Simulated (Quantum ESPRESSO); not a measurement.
```
CELL_PARAMETERS angstrom
      4.66727     0.00000     0.00000
     -2.33363     4.04197     0.00000
      0.00000     0.00000     5.18280
ATOMIC_POSITIONS crystal
  Be 0.46585 0.00000 0.33333
  Be 0.00000 0.46585 0.66667
  Be 0.53415 0.53415 0.00000
  F  0.41116 0.27728 0.22227
  F  0.72272 0.13388 0.55560
  F  0.86612 0.58884 0.88894
  F  0.27728 0.41116 0.77773
  F  0.13388 0.72272 0.44440
  F  0.58884 0.86612 0.11106
```
The geometry is a computed Materials Project entry, not a measured one. It is BeF2 in P3₁21; whether this form has been observed was not checked. Stability against distortions was not tested.

A lattice sum over point charges, one formal value an element (Be +2, F -1), with no Sternheimer factor, costs far less than a self-consistent run. Taken along the main axis of each site's self-consistent tensor, it gives:

```tsv
site	V along that axis, point charges (a.u.)
F (atoms 4, 5, 6, 7, 8, 9)	0.227
```

**Question.** How do the values of PBE PAW (JTH datasets; density from pw.x of a modified build of Quantum ESPRESSO, gradients reconstructed from it by a script) compare?

**Answer.** 
```csv
site,"Vzz, PAW (a.u.)",PAW over point charges
F,1.066,4.7
```
  Cores are frozen. Against all-electron runs on small test molecules, this scheme's |Vzz| missed by −6 to +4 % (−29 % in KF) on F.
